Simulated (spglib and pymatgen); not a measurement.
```
CELL_PARAMETERS angstrom
      7.50634     0.00000     0.00000
      0.00000     4.66678     0.00000
      0.00000     0.00000     5.96638
ATOMIC_POSITIONS crystal
  Yb 0.81880 0.75000 0.86222
  Yb 0.18120 0.25000 0.13778
  Yb 0.68120 0.25000 0.36222
  Yb 0.31880 0.75000 0.63778
  Ag 0.53784 0.25000 0.86030
  Ag 0.46216 0.75000 0.13970
  Ag 0.96216 0.75000 0.36030
  Ag 0.03784 0.25000 0.63970
```

Q: Compute the reciprocal basis b1, b2, b3 (a_i·b_j = 2π δ_ij).

A: rows in 1/Å:
```
0.8371  0.0000  0.0000
0.0000  1.3464  0.0000
0.0000  0.0000  1.0531
```

Zone volume 1.187 Å⁻³.

Q: Reduce the Γ-centred 4×6×4 Monkhorst–Pack mesh by symmetry and time reversal: how many points are left?

A: 36 of 96.

The structure is the DFT-relaxed one (GGA, GGA+U or r2SCAN) of Materials Project entry mp-568629. Worked out with spglib and pymatgen to 0.01 Å.
